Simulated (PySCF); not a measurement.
Gas-phase reaction: 2 TiCl4 + H2O2 = 2 TiCl3OH + 2 Cl

Method: PySCF energies plus ideal-gas RRHO corrections (1 bar). † marks an energy on the PBE0/def2-TZVP geometry and frequencies; other levels use their own. 6-31G* has spherical d functions here. Open shells (unrestricted): Cl (multiplicity 2); the rest are closed-shell singlets. Spin-orbit splitting is ignored; it lowers the true energy and changes the entropy of Cl. TiCl3OH: computed as isolated molecules; such fragments, hydroxides, amides, oligomers or adducts are transient or little studied in the gas. Warning, point group unlike the PBE0 one: TiCl3OH (HF/6-31G*).

HF/6-31G* gives ΔH°(298 K) = -147 kJ.

Task: What do ωB97M-V/def2-TZVP†, BLYP/def2-TZVP†, PBE0/def2-TZVP give?

Result: ωB97M-V/def2-TZVP†: 104 kJ; BLYP/def2-TZVP†: 104 kJ; PBE0/def2-TZVP: 111 kJ. For scale, ΔH°(298 K) is -147 kJ at this level, 104 kJ at ωB97M-V/def2-TZVP†, and runs from -147 to 206 kJ over the 19 levels computed († marks an energy on the PBE0/def2-TZVP geometry).
